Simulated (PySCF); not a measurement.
Gas-phase reaction: InH2Cl + HCl + C3H6 (propylene) = InHCl2 + C3H8

Energies from PySCF, thermal terms from the rigid-rotor harmonic-oscillator model, ideal gas at 1 bar. † marks an energy on the PBE0/def2-TZVP geometry and frequencies. MP2 and CCSD(T) freeze the core. All species are closed-shell singlets. B3LYP is the form with VWN-RPA correlation. In: scalar-relativistic def2 core potential, no spin-orbit coupling. InH2Cl, InHCl2: computed as isolated molecules; such fragments, hydroxides, amides, oligomers or adducts are transient or little studied in the gas. MP2 isn't extrapolated to the basis-set limit; its ΔH°(298 K) is -244.6 kJ in def2-SVP and -234.6 kJ in def2-TZVPP. CCSD(T) isn't extrapolated to the basis-set limit; its ΔH°(298 K) is -229.4 kJ in def2-SVP and -220.4 kJ in def2-TZVPP. The harmonic model lacks anharmonicity and excited electronic states, which grow with temperature; levels with a mode under 35 cm⁻¹ are left out. Internal rotation in C3H6 (propylene), C3H8 is treated as a harmonic vibration of one conformer, which makes the entropy rough. Soft modes under 120 cm⁻¹ make the harmonic entropy rough for InHCl2.

ΔH° and ΔS° at 298 K: B3LYP/def2-TZVP† -211 kJ, -146 J/K; CCSD(T)/def2-SVP† -229 kJ, -146 J/K; MP2/def2-TZVPP† -235 kJ, -146 J/K.

### Question
With the heat capacities included, give log10 K (1 bar) at 1400, 1600, 1800, 2000, 2500 K from B3LYP/def2-TZVP†, CCSD(T)/def2-SVP†, MP2/def2-TZVPP†.

### Answer
```json
[
 {"T (K)": "1400", "B3LYP/def2-TZVP†": "0.1", "CCSD(T)/def2-SVP†": "0.8", "MP2/def2-TZVPP†": "1.0"},
 {"T (K)": "1600", "B3LYP/def2-TZVP†": "-0.9", "CCSD(T)/def2-SVP†": "-0.3", "MP2/def2-TZVPP†": "-0.1"},
 {"T (K)": "1800", "B3LYP/def2-TZVP†": "-1.7", "CCSD(T)/def2-SVP†": "-1.1", "MP2/def2-TZVPP†": "-1.0"},
 {"T (K)": "2000", "B3LYP/def2-TZVP†": "-2.3", "CCSD(T)/def2-SVP†": "-1.8", "MP2/def2-TZVPP†": "-1.6"},
 {"T (K)": "2500", "B3LYP/def2-TZVP†": "-3.3", "CCSD(T)/def2-SVP†": "-2.9", "MP2/def2-TZVPP†": "-2.8"}
]
```
